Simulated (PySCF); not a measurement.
GeH3O4, SMILES [OH][Ge]([O])([OH])[OH] (connectivity only; charge and spin as stated), charge -1, multiplicity 1.

Geometry: B3LYP-D3(BJ)/def2-SVPD. The spin state was assumed, not searched. The isomer is the one that the SMILES or the coordinates give; other isomers of the formula were not compared. One conformer was computed; it need not be the lowest.

All values below come from B3LYP-D3(BJ)/def2-SVPD in PySCF 2.14.0.

Frequencies are harmonic and unscaled.

```
mode  ν (cm⁻¹)  IR (km/mol)  moving atoms (share of kinetic energy)
----  --------  -----------  --------------------------------------
1          136         21.2                          O 62 %, H 37 %
2          162          1.7                          O 57 %, H 43 %
3          207         11.1                          O 53 %, H 45 %
4          249         19.7                 O 51 %, H 35 %, Ge 14 %
5          255         31.4                 O 55 %, H 28 %, Ge 17 %
6          261         10.7                 O 51 %, H 27 %, Ge 21 %
7          294        115.7                          H 49 %, O 45 %
8          314        143.0                          H 53 %, O 40 %
9          593        122.1                         O 79 %, Ge 17 %
10         616         92.2                         O 83 %, Ge 13 %
11         626        157.0                         O 77 %, Ge 20 %
12         861        108.7                         O 79 %, Ge 16 %
13         889         99.1                          H 89 %, O 10 %
14         926        113.2                          H 90 %, O 10 %
15         943        152.1                          H 81 %, O 14 %
16        3850         24.7                                  H 94 %
17        3853         24.4                                  H 94 %
18        3859         29.4                                  H 94 %
```
